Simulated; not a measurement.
Potential energy curve for AlB, lowest triplet found (which spin is the ground state isn't settled by this scan).

- NEVPT2 = SC NEVPT2 on CASSCF(6,8)/aug-cc-pVDZ, frozen core
- CASSCF(6,8)/aug-cc-pVDZ
- UKS-BLYP = unrestricted BLYP/aug-cc-pVDZ run with an electronic-structure code
- FCI = full CI/aug-cc-pVDZ, frozen core

Energies relative to the lowest point of each curve between 1.70 and 2.20 Å, where full CI is lowest, in kcal/mol:

| R / Å | NEVPT2 | CASSCF(6,8) | UKS-BLYP |
|---|---|---|---|
| 1.48 | 101.9 | 102.0 | 95.9 |
| 1.60 | 53.7 | 53.7 | 50.1 |
| 1.70 | 28.7 | 28.6 | 26.6 |
| 1.78 | 15.8 | 15.7 | 14.5 |
| 1.88 | 6.1 | 5.9 | 5.4 |
| 1.95 | 2.3 | 2.2 | 2.0 |
| 2.02 | 0.5 | 0.4 | 0.4 |
| 2.08 | 0.0 | 0.0 | 0.0 |
| 2.15 | 0.5 | 0.5 | 0.5 |
| 2.20 | 1.3 | 1.4 | 0.9 |

### Question
Estimate the FCI values at these points.

### Answer
1.48: 102.0; 1.60: 53.8; 1.70: 28.8; 1.78: 15.9; 1.88: 6.1; 1.95: 2.4; 2.02: 0.5; 2.08: 0.0; 2.15: 0.5; 2.20: 1.3 (kcal/mol).

The scan ran from 1.48 to 6.98 Å; beyond the distances shown full CI changes its symmetry label.
